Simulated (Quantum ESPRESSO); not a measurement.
Habitual settings against a tight run: LaAl (P1, 8 atoms in the cell)

Self-consistent single point.

```yaml
crystal:
  lattice:
    - [4.73572, -3.89731, 0.00000]
    - [4.73572, 3.89731, 0.00000]
    - [0.00000, 0.00000, 5.74228]
  atoms:
    - { symbol: La, position: [0.48908, 0.15707, 0.75189] }
    - { symbol: La, position: [0.51514, 0.84757, 0.24753] }
    - { symbol: La, position: [0.15981, 0.48113, 0.24506] }
    - { symbol: La, position: [0.83961, 0.51974, 0.75739] }
    - { symbol: Al, position: [0.29948, 0.69627, 0.74978] }
    - { symbol: Al, position: [0.69939, 0.30003, 0.25301] }
    - { symbol: Al, position: [0.00032, 0.99718, 0.49980] }
    - { symbol: Al, position: [0.99717, 0.00101, 0.99552] }
```

Computed with LDA (PZ), GBRV 1.5 ultrasoft (LDA) pseudopotentials (plane waves; Quantum ESPRESSO 7.5).

Base settings: ecutwfc = 40 Ry; ecutrho = 200 Ry; occupations = smearing; smearing = fermi-dirac; degauss = 0.0073499 Ry; potentials = {La: la_lda_v1.uspp.F.UPF, Al: al_lda_v1.uspp.F.UPF}; K_POINTS = automatic 3 3 4 0 0 0; conv_thr = 1e-10 Ry; mixing_beta = 0.4.

Tight run (finer mesh or higher cutoff; not a proven limit): ecutwfc: 40 Ry → 56 Ry; ecutrho: 200 Ry → 280 Ry; conv_thr: 1e-10 Ry → 7.3e-11 Ry; K_POINTS: automatic 3 3 4 0 0 0 → automatic 5 5 6 0 0 0. It gave Fermi level (on the code's own zero) 9.91 eV; pressure -3.46 GPa; largest force (vector length) 0.206 eV/Å.

Quick runs, as changes from the base:
- A: the base itself
- B: ecutwfc: 40 Ry → 32 Ry; ecutrho: 200 Ry → 160 Ry; K_POINTS: automatic 3 3 4 0 0 0 → automatic 2 2 2 1 1 1
- C: ecutwfc: 40 Ry → 24 Ry; ecutrho: 200 Ry → 120 Ry; smearing: fermi-dirac → gaussian; degauss: 0.0073499 Ry → 0.019992 Ry; K_POINTS: automatic 3 3 4 0 0 0 → automatic 3 3 3 1 1 1
- D: ecutwfc: 40 Ry → 24 Ry; ecutrho: 200 Ry → 120 Ry; smearing: fermi-dirac → methfessel-paxton; degauss: 0.0073499 Ry → 0.019992 Ry; K_POINTS: automatic 3 3 4 0 0 0 → automatic 1 1 1 0 0 0

Energies are extrapolated to zero smearing width, which holds to low order in the width alone (under cold and Methfessel-Paxton smearing the free energy itself is taken).

Dashes: time of D, under 30 s.

The count of work is k-points × plane waves × bands × iterations; it is no time. Core times come from one kind of shared machine and are given to one figure; runs under 30 s give none.

The starting cell comes from a database of computed structures (which also holds hypothetical and non-ambient phases and stackings), without a prior relaxation at this level. Its atoms were displaced at random from the sites of space group no. 63. In the base run, with a pressure of about -3 GPa the cell is away from its equilibrium volume at this level. Without a gap this mesh is coarse (it stands for a supercell whose shortest vector is 18 Å).

```
run  energy less tight (meV/atom)  pressure less tight (GPa)  largest miss in a force vector (eV/Å)  count of work / tight  core time / tight (rough)
---  ----------------------------  -------------------------  -------------------------------------  ---------------------  -------------------------
A                             4.5                       0.16                                  0.091                   0.14                        0.2
B                            39.4                       0.23                                  0.187                  0.021                       0.06
C                           -11.0                      -0.11                                  0.033                  0.052                       0.07
D                          -187.1                      -2.77                                  1.632                 0.0032                          –
```

Among the runs at the tight run's level, the energy misses run from 4.5 to 187.1 meV/atom.

Left out of this page: 2 runs of the series outside the window shown, repeating another row's setting, or not comparable.
